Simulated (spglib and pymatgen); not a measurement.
A powder of Hf$_{9}$CoMo$_{4}$ is hexagonal.

Simulated powder pattern, Fe Kα, λ = 1.93735 Å (kinematic, ideal powder, no thermal factors, no anomalous dispersion; the 18 strongest lines at most, above 1 %, up to 2θ = 90°):

```csv
2θ (°),I/Imax (%)
39.98,23
40.60,38
42.31,9.2
43.49,37
45.61,24
47.72,79
48.77,100
51.30,49
53.18,23
55.16,11
68.55,6.3
78.67,6.1
80.49,6.3
82.85,41
84.35,22
86.67,28
87.97,5.9
88.30,35
```

Assign Miller indices and find the cell.

Centring P, a = 8.657 Å, b = 8.657 Å, c = 8.369 Å, α = 90.00°, β = 90.00°, γ = 120.00°. Lines: 39.98° (2 1 -3 0), 40.60° (2 0 -2 2), 42.31° (2 1 -3 1), 43.49° (1 0 -1 3), 45.61° (3 0 -3 0), 47.72° (3 0 -3 1), 48.77° (2 1 -3 2), 51.30° (2 0 -2 3), 53.18° (2 2 -4 0), 55.16° (0004), 68.55° (3 2 -5 0), 78.67° (2 0 -2 5), 80.49° (5 0 -5 0), 82.85° (3 2 -5 3), 84.35° (3 3 -6 0), 86.67° (5 0 -5 2), 87.97° (0006), 88.30° (3 0 -3 5). The structure behind the pattern has space group P6₃/mmc (No. 194); the lines alone need not fix it.

The structure is the DFT-relaxed one (GGA, GGA+U or r2SCAN) of Materials Project entry mp-973612. By spglib and pymatgen, symprec 0.01 Å.
